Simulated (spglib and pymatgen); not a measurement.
## PrInPt in P-62m

Space group P-62m (No. 189); a = 7.7877 Å, b = 7.7877 Å, c = 4.0152 Å, α = 90.00°, β = 90.00°, γ = 120.00°

| atom | site | symmetry | x | y | z |
|---|---|---|---|---|---|
| Pr | 3f | m2m | 0.0000 | 0.5887 | 0.0000 |
| In | 3g | m2m | 0.7475 | 0.7475 | 0.5000 |
| Pt | 2d | -6.. | 0.3333 | 0.6667 | 0.5000 |
| Pt | 1a | -62m | 0.0000 | 0.0000 | 0.0000 |

All Pt atoms are moved by 0.15 Å along [010], the rest is kept.

Q: What space group results, and how do the sites split?

A: Orthorhombic, point group mm2 (order 4, from 12), Pearson symbol oS18. Sites in one of the equivalent settings:

Space group Amm2 (No. 38); a = 4.0152 Å, b = 13.4886 Å, c = 7.7877 Å, α = 90.00°, β = 90.00°, γ = 90.00°

```tsv
atom	site	symmetry	x	y	z
Pr	4d	m..	0.0000	0.2056	0.2056
Pr	2a	mm2	0.0000	0.0000	0.5887
In	4e	m..	0.5000	0.3737	0.3737
In	2b	mm2	0.5000	0.5000	0.7525
Pt	4e	m..	0.5000	0.3333	0.0193
Pt	2a	mm2	0.0000	0.0000	0.0193
```

Coordinates from mp-1206016 of the Materials Project (computed, not measured). Analysis: spglib and pymatgen, 0.01 Å.
